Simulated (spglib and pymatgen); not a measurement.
Simulated powder pattern, Cu Kα, λ = 1.54184 Å (kinematic, ideal powder, no thermal factors, no anomalous dispersion; the 14 strongest lines at most, above 1 %, up to 2θ = 90°):

| 2θ (°) | I/Imax (%) |
|---|---|
| 21.74 | 100 |
| 28.18 | 12 |
| 30.93 | 7.0 |
| 35.87 | 17 |
| 44.31 | 3.1 |
| 48.07 | 8.7 |
| 56.65 | 6.5 |
| 59.85 | 5.2 |
| 64.46 | 5.8 |
| 67.43 | 4.0 |
| 68.90 | 3.0 |
| 77.42 | 3.1 |
| 78.80 | 4.6 |
| 88.38 | 3.8 |

Q: Which structure gives this pattern?
A) SiO2, I-43m (No. 217), a = b = c = 8.9170 Å, α = β = γ = 90.00°
B) SiO2, R-3, hexagonal axes (No. 148), a = b = 12.4918 Å, c = 7.1125 Å, α = β = 90.00°, γ = 120.00°
C) SiO2, P2₁2₁2₁ (No. 19), a = 6.8758 Å, b = 7.0117 Å, c = 7.0126 Å, α = β = γ = 90.00°
D) SiO2, P2₁3 (No. 198), a = b = c = 7.0818 Å, α = β = γ = 90.00°

A: D, SiO2, P2₁3 (No. 198), a = b = c = 7.0818 Å, α = β = γ = 90.00°

Other candidates: SiO2, DFT-relaxed, Materials Project mp-1188220; SiO2, DFT-relaxed, Materials Project mp-559550; SiO2, DFT-relaxed, Materials Project mp-556961.

Structure: Materials Project mp-8059, relaxed with DFT. By spglib and pymatgen, symprec 0.01 Å.
